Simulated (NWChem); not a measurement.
|  | SMILES | formula | geometry optimised at |
|---|---|---|---|
| A | Sc1cncs1 | C3H3NS2 | PBE0/def2-SVP |
| B | [Si@@H]1(OC(=O)C1)F | C2H3FO2Si | PBE0/def2-SVP |
| C | O(C([SiH3])=O)[SiH3] | CH6O2Si2 | B3LYP/6-31G* (spherical d) |
| D | [SiH]I | SiHI, singlet | PBE0-D3(BJ)/def2-TZVP |

### Question
Rank by dipole moment, lowest first, as NWChem gives it at BLYP/def2-SVP; def2 core potentials past Kr. Flexible species stand in one conformer each, which need not be the lowest.

### Answer
D (0.63 D), C (1.20 D), A (1.54 D), B (3.35 D)
